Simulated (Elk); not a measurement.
**SrV2P2: which magnetic order is lowest**

A self-consistent run ends on one state, which hangs on the start. Several orders of SrV2P2 are started in Elk and their energies compared.

Program: Elk 11.2.3 (patched build). Level of theory: PBE; all-electron APW+lo, Dirac cores, scalar-relativistic bands. Results are calculated unless marked as measured.

## Step 1: Set-up

It takes space group I4/mmm (No. 139, tetragonal). The conventional cell has a = 4.173 Å, b = 4.173 Å, c = 13.095 Å, α = 90.00°, β = 90.00°, γ = 90.00°. Nearest to Sr lie 8 P at 3.46 Å. Nearest to V lie 4 P at 2.55 Å. P has 4 V at 2.55 Å and 4 Sr at 3.46 Å nearest. invented: BaMn2As2 (I4/mmm) with P for As, V for Mn, Sr for Ba. Farther neighbours are not listed.

The cell is a made-up one and need not be a known phase.

## Step 2: Order 1, typed as ferro ++

The parallel start comes first: it fits the smallest cell, keeps the most symmetry and shows whether parallel moments form.

Moments are seeded by fields in the spheres (the last three columns under atoms), set against the wanted direction and reduced each loop.

elk.in

```
tasks
  0
  33
  73

xctype
  20

rgkmax
  7.0

nempty
  12

swidth
  0.003

reducebf
  0.5

epsengy
  1e-05

maxscl
  100

lmaxi
  3

spinpol
  .true.

sppath
  './'

avec
  -3.94249781928 3.94249781928 12.37298558044
  3.94249781928 -3.94249781928 12.37298558044
  3.94249781928 3.94249781928 -12.37298558044

atoms
  3
  'Sr.in'
  1
  0.0000000000 0.0000000000 0.0000000000   0.000000 0.000000 0.000000
  'V.in'
  2
  0.7500000000 0.2500000000 0.5000000000   0.000000 0.000000 -0.045000
  0.2500000000 0.7500000000 0.5000000000   0.000000 0.000000 -0.045000
  'P.in'
  2
  0.6380767200 0.6380767200 0.0000000000   0.000000 0.000000 0.000000
  0.3619232800 0.3619232800 0.0000000000   0.000000 0.000000 0.000000

ngridk
  8 8 8

plot3d
  0 0 0
  1 0 0
  0 1 0
  0 0 1
  36 36 36
```

Run with:

```sh
$ OMP_NUM_THREADS=4 elk
```

Numbers of over 12 decimals in the logs are rounded to 6 here.

What it wrote:

```text
Warning(gndstate): core states of species 3 leak from the muffin-tin :   0.3079788055E-03

--- INFO.OUT ---
┌─────────────────────────┐
│ Elk code version 11.2.3 │
└─────────────────────────┘

All units are atomic (Hartree, Bohr, etc.)

┌─────────────────────────────────────────────────┐
│ Ground-state run starting from atomic densities │
└─────────────────────────────────────────────────┘

Lattice vectors :
  -3.942497819       3.942497819       12.37298558
   3.942497819      -3.942497819       12.37298558
   3.942497819       3.942497819      -12.37298558

Reciprocal lattice vectors :
  0.2481063421E-16  0.7968533649      0.2539074044
  0.7968533649      0.2481063421E-16  0.2539074044
  0.7968533649      0.7968533649     -0.1315770834E-17

Unit cell volume      :    769.2675654
Brillouin zone volume :   0.3224498531

Muffin-tin inner radius fraction :   0.1000000000E-01

Nuclei treated as point charges

Species : 1 (Sr)
 parameters loaded from : Sr.in
 name : strontium
 nuclear charge    :   -38.00000000
 electronic charge :    38.00000000
 atomic mass :    159721.4892
 muffin-tin radius :    2.600000000
 number of radial points in muffin-tin :   1193
 inner part over the whole radius :   0.9909106339E-02
 number on inner part of muffin-tin    :    847
 approximate nuclear radius :   0.8067967193E-04
 number of mesh points to nuclear radius :    415
 atomic positions (lattice), magnetic fields (Cartesian) :
  1 :   0.00000000  0.00000000  0.00000000    0.00000000  0.00000000  0.00000000

Species : 2 (V)
 parameters loaded from : V.in
 name : vanadium
 nuclear charge    :   -23.00000000
 electronic charge :    23.00000000
 atomic mass :    92860.67382
 muffin-tin radius :    2.400000000
 number of radial points in muffin-tin :    993
 inner part over the whole radius :   0.9920165687E-02
 number on inner part of muffin-tin    :    699
 approximate nuclear radius :   0.6897515165E-04
 number of mesh points to nuclear radius :    327
 atomic positions (lattice), magnetic fields (Cartesian) :
  1 :  -0.25000000  0.25000000  0.50000000    0.00000000  0.00000000 -0.04500000
  2 :   0.25000000 -0.25000000  0.50000000    0.00000000  0.00000000 -0.04500000

Species : 3 (P)
 parameters loaded from : P.in
 name : phosphorus
 nuclear charge    :   -15.00000000
 electronic charge :    15.00000000
 atomic mass :    56461.71230
 muffin-tin radius :    2.200000000
 number of radial points in muffin-tin :    793
 inner part over the whole radius :   0.9987340520E-02
 number on inner part of muffin-tin    :    554
 approximate nuclear radius :   0.6081821256E-04
 number of mesh points to nuclear radius :    248
 atomic positions (lattice), magnetic fields (Cartesian) :
  1 :  -0.36192328 -0.36192328  0.00000000    0.00000000  0.00000000  0.00000000
  2 :   0.36192328  0.36192328  0.00000000    0.00000000  0.00000000  0.00000000

Total number of atoms per unit cell :    5
Total muffin-tin volume :    278.6383244
 ratio of muffin-tin to unit cell volume :   0.3622124953

Spin treatment :
 spin-polarised
 global magnetic field (Cartesian) :    0.000000000       0.000000000       0.000000000
 collinear magnetisation in z-direction

Number of Bravais lattice symmetries :   16
Number of crystal symmetries         :   16
Crystal has inversion symmetry
Real symmetric eigensolver will be used

k-point grid :      8     8     8
k-point offset :    0.000000000       0.000000000       0.000000000
k-point set is reduced with full crystal symmetry group
Total number of k-points :       59

Muffin-tin radius times maximum |G+k| :    7.000000000
 using average radius
Maximum |G+k| for APW functions       :    2.966101695
Maximum (1/2)|G+k|²                   :    4.398879632
Maximum |G| for potential and density :    12.00000000
Constant for pseudocharge density :    8
 order of it for each species :   15  15  15
 order of it for pair densities of each species (exact exchange by exxq0 0: 15) :   12  10   8
Radial integration step length :    1

G-vector grid sizes :     54    54    54
Number of G-vectors :    22403

Maximum angular momentum used for
 APW functions            :    8
 outer part of muffin-tin :    6
 inner part of muffin-tin :    3

Total nuclear charge    :   -114.0000000
Total core charge       :    68.00000000
Total valence charge    :    46.00000000
Total excess charge     :    0.000000000
Total electronic charge :    114.0000000

Effective Wigner radius, rₛ :    1.172270907

Number of empty states         :     60
Total number of valence states :    168
Total number of core states    :     68

Third-order local-orbitals added for an l without core states : T
Total number of local-orbitals :     54

Exchange-correlation functional :     20     0     0
 Perdew-Burke-Ernzerhof, Phys. Rev. Lett. 77, 3865 (1996)
 gradient requirement :    1
 generalised gradient approximation (GGA)

Smearing type :    3
 Fermi-Dirac
Smearing width :   0.3000000000E-02
Effective electronic temperature (K) :    947.3250744

Mixing type :    3
 Broyden mixing, J. Phys. A: Math. Gen. 17, L317 (1984)

Kohn-Sham potential initialised from atomic data

┌──────────────────────────────┐
│ Self-consistent loop started │
└──────────────────────────────┘

┌─────────────────┐
│ Loop number : 1 │
└─────────────────┘

Energies :
 Fermi                       :     0.111386
 sum of occupied eigenvalues :     -3372.3766506794
 electron kinetic            :      5879.0583544326
 core electron kinetic       :      5649.9907655493
 Coulomb                     :     -11400.427329811
 Coulomb potential           :     -8926.2164339962
 nuclear-nuclear             :     -733.05538526376
 electron-nuclear            :     -12424.551674600
 Hartree                     :      1757.1797300528
 Madelung                    :     -6937.3191128124
 xc potential                :     -325.09268670579
 xc effective B-field        :    -0.104291
 external B-field            :      0.000000
 exchange                    :     -237.45521174966
 correlation                 :     -5.090614
 electron entropic           :    -0.43872389674726E-02
 total energy                :     -5763.9191885620
 (external B-field energy excluded from total)

Density of states at Fermi energy :    146.6957932
 (states/Hartree/unit cell)

Estimated indirect band gap :   0.9342458783E-03
 from k-point 22 to k-point 20
Estimated direct band gap   :   0.1409686169E-02
 at k-point 49

Charges :
 core                        :    68.00000000
 valence                     :    46.00000000
 interstitial                :    8.253703957
 muffin-tins (core leakage)
  species : 1 (Sr)
   atom 1                    :    35.76004796     (  0.2838994938E-04)
  species : 2 (V)
[...]
species : 3 (P)
   atom 1                    :  -0.4117208073E-01
   atom 2                    :  -0.4117208073E-01
 total in muffin-tins        :    3.181755569
 total moment                :    3.600131476

┌─────────────────┐
│ Loop number : 2 │
└─────────────────┘

Energies :
 Fermi                       :     0.113258
 sum of occupied eigenvalues :     -3372.2747280172
 electron kinetic            :      5879.3999618883
 core electron kinetic       :      5649.5379078341
 Coulomb                     :     -11400.360487028
 Coulomb potential           :     -8926.4067189168
 nuclear-nuclear             :     -733.05538526376
 electron-nuclear            :     -12424.223805423
 Hartree                     :      1756.9187036586
 Madelung                    :     -6937.1571275695
 xc potential                :     -325.16399381216
 xc effective B-field        :    -0.103449
 external B-field            :      0.000000
 exchange                    :     -237.44210617944
 correlation                 :     -5.090526
 electron entropic           :    -0.43887535800123E-02
 total energy                :     -5763.4975459102
 (external B-field energy excluded from total)

Density of states at Fermi energy :    146.6255219
 (states/Hartree/unit cell)

Estimated indirect band gap :   0.3309566675E-03
 from k-point 20 to k-point 49
Estimated direct band gap   :   0.7512650555E-03
 at k-point 49

Charges :
 core                        :    68.00000000
 valence                     :    46.00000000
 interstitial                :    8.269592581
 muffin-tins (core leakage)
  species : 1 (Sr)
   atom 1                    :    35.76354398     (  0.2837778739E-04)
  species : 2 (V)
   atom 1                    :    21.57676519     ( -0.2221816597E-06)
   atom 2                    :    21.57676519     ( -0.2221816597E-06)
  species : 3 (P)
   atom 1                    :    13.40666653     (  0.3118034292E-03)
   atom 2                    :    13.40666653     (  0.3118034292E-03)
 total in muffin-tins        :    105.7304074
 total calculated charge     :    113.9992048
 total charge                :    114.0000000
 error                       :   0.7951978138E-03

Moments :
 interstitial                :   0.4199570884
 muffin-tins
  species : 1 (Sr)
   atom 1                    :   0.7380818223E-02
  species : 2 (V)
   atom 1                    :    1.620674790
   atom 2                    :    1.620674790
  species : 3 (P)
   atom 1                    :  -0.4076213820E-01
   atom 2                    :  -0.4076213820E-01
 total in muffin-tins        :    3.167206123
 total moment                :    3.587163211

RMS change in Kohn-Sham potential (target) :    4.143815024     (  0.1000000000E-05)
Absolute change in total energy (target)   :   0.4216426518     (  0.1000000000E-04)

[... loops 3 to 24 left out ...]

┌──────────────────┐
│ Loop number : 25 │
└──────────────────┘

Energies :
 Fermi                       :     0.218878
 sum of occupied eigenvalues :     -3363.6545762949
 electron kinetic            :      5879.4311551786
 core electron kinetic       :      5649.2665902928
 Coulomb                     :     -11399.879811978
 Coulomb potential           :     -8928.4793111920
 nuclear-nuclear             :     -733.05538526376
 electron-nuclear            :     -12421.089226321
 Hartree                     :      1754.2647996071
 Madelung                    :     -6935.6401563817
 xc potential                :     -314.58238810439
 xc effective B-field        :    -0.24032263211843E-01
 external B-field            :      0.000000
 exchange                    :     -237.25275547523
 correlation                 :     -5.098112
 electron entropic           :    -0.35151527632769E-02
 total energy                :     -5762.8030391495
 (external B-field energy excluded from total)

Density of states at Fermi energy :    115.2852158
 (states/Hartree/unit cell)

Estimated indirect band gap :   0.1828743707E-03
 from k-point 38 to k-point 23
Estimated direct band gap   :   0.1492512629E-02
 at k-point 4

Charges :
 core                        :    68.00000000
 valence                     :    46.00000000
 interstitial                :    8.622804648
 muffin-tins (core leakage)
  species : 1 (Sr)
   atom 1                    :    35.89635170     (  0.2810219737E-04)
  species : 2 (V)
   atom 1                    :    21.43021408     ( -0.2221846742E-06)
   atom 2                    :    21.43021408     ( -0.2221846742E-06)
  species : 3 (P)
   atom 1                    :    13.31020774     (  0.3079788100E-03)
   atom 2                    :    13.31020774     (  0.3079788100E-03)
 total in muffin-tins        :    105.3771954
 total calculated charge     :    113.9992098
 total charge                :    114.0000000
 error                       :   0.7902324729E-03

Moments :
 interstitial                :   0.1996620524
 muffin-tins
  species : 1 (Sr)
   atom 1                    :   0.1159374355E-02
  species : 2 (V)
   atom 1                    :   0.6455980677
   atom 2                    :   0.6455980677
  species : 3 (P)
   atom 1                    :  -0.1762243379E-01
   atom 2                    :  -0.1762243379E-01
 total in muffin-tins        :    1.257110642
 total moment                :    1.456772695

RMS change in Kohn-Sham potential (target) :   0.2355106745E-07 (  0.1000000000E-05)
Absolute change in total energy (target)   :   0.2417443284E-05 (  0.1000000000E-04)

Convergence targets achieved

┌──────────────────┐
│ Loop number : 26 │
└──────────────────┘

Energies :
 Fermi                       :     0.218878
 sum of occupied eigenvalues :     -3363.6545777908
 electron kinetic            :      5879.4311532332
 core electron kinetic       :      5649.2665898823
 Coulomb                     :     -11399.879811057
 Coulomb potential           :     -8928.4793129004
 nuclear-nuclear             :     -733.05538526376
 electron-nuclear            :     -12421.089222700
 Hartree                     :      1754.2647969070
 Madelung                    :     -6935.6401546066
 xc potential                :     -314.58238615494
 xc effective B-field        :    -0.24032017904919E-01
 external B-field            :      0.000000
 exchange                    :     -237.25275517653
 correlation                 :     -5.098112
 electron entropic           :    -0.35151557451282E-02
 total energy                :     -5762.8030398964
 (external B-field energy excluded from total)

Density of states at Fermi energy :    115.2853028
 (states/Hartree/unit cell)

Estimated indirect band gap :   0.1827290468E-03
 from k-point 38 to k-point 23
Estimated direct band gap   :   0.1492401407E-02
 at k-point 4

Charges :
 core                        :    68.00000000
 valence                     :    46.00000000
 interstitial                :    8.622804861
 muffin-tins (core leakage)
  species : 1 (Sr)
   atom 1                    :    35.89635173     (  0.2810219923E-04)
  species : 2 (V)
   atom 1                    :    21.43021398     ( -0.2221837505E-06)
   atom 2                    :    21.43021398     ( -0.2221837505E-06)
  species : 3 (P)
   atom 1                    :    13.31020772     (  0.3079788055E-03)
   atom 2                    :    13.31020772     (  0.3079788055E-03)
 total in muffin-tins        :    105.3771951
 total calculated charge     :    113.9992098
 total charge                :    114.0000000
 error                       :   0.7902325125E-03

Moments :
 interstitial                :   0.1996611766
 muffin-tins
  species : 1 (Sr)
   atom 1                    :   0.1159417564E-02
  species : 2 (V)
   atom 1                    :   0.6455945526
   atom 2                    :   0.6455945526
  species : 3 (P)
   atom 1                    :  -0.1762232572E-01
   atom 2                    :  -0.1762232572E-01
 total in muffin-tins        :    1.257103871
 total moment                :    1.456765048

┌──────────────────────────────┐
│ Self-consistent loop stopped │
└──────────────────────────────┘

Warning : core states of species 3 leak from the muffin-tin :   0.3079788055E-03

Wrote STATE.OUT
```

Wall time 7.7 min (4 threads of Arm Neoverse V2, shared host); peak memory 0.43 GiB.

Spin moment in the muffin-tin sphere by atom:

```
atom  spin moment in the muffin-tin sphere (μB)
 Sr1                                      0.001
  V2                                      0.646
  V3                                      0.646
  P4                                     -0.018
  P5                                     -0.018
```

Numbers from this step:

```yaml
density_of_states_at_the_fermi_level: 4.237 states/eV/cell
moment_between_the_spheres: 0.1997 μB
magnetization: 1.457 μB
final_state: ferromagnetic
```

After 26 cycles the largest moment stands at 0.646 μB.

(Continued in part 2 of 2.)

[Logs and program files are shortened in this print: banners, set-up blocks, solver, clock and traceback lines can be left out without a mark of their own.]

[Logs are printed without paths, hosts, clocks, repeated set-up lines and the standing remarks that a program may print on its own settings, such as how far it seeks lower states.]

[Hosts, paths, dates, database ids (printed as entryN), source tags and the programs' standing remarks are cut or masked in the printed files.]

[Where a cell is said to come from a database of computed structures, the database is the Materials Project.]
